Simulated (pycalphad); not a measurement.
Computed with pycalphad from the COST 507 light-alloy database (1999), at 1 atm. The database dates from 1999; later assessments differ in places, in temperatures and in the compounds included. Phase fractions are per mole of atoms.

**Question.** Give the equilibrium state of Al-15.42Li-1.7Cu (at.%) at 575 K.

**Answer.** 
```
T = 575.00 K, P = 101325 Pa, N = 1 mol of atoms
G = -25145 J/mol, H = 527 J/mol, S = 44.65 J/(mol K)  (SER reference)
chemical potentials (J/mol): Al -19086, Li -51708, Cu -79637
phase             fraction      x(Al)      x(Li)      x(Cu)
FCC_A1              0.6909     0.9531     0.0468   9.62e-05
ALLI                0.1552     0.5320     0.4680       none
ALCULI_T2           0.1539     0.5700     0.3200     0.1100
```

**Question.** Give the equilibrium state of Al-15.42Li-1.7Cu (at.%) at 900 K.

**Answer.** liquid, fraction 0.963, with 15.6 Li, 1.8 Cu at.%; fcc, fraction 0.037, with 9.6 Li, 0.08 Cu at.%.

Database names, with the compositions (at.%) that they take in these runs: ALCULI_T2: Al 57 Li 32 Cu 11; ALLI: Al 53 Li 46. FCC_A1 is fcc. An entry "none" or "no" means that the model of the phase leaves that element out.
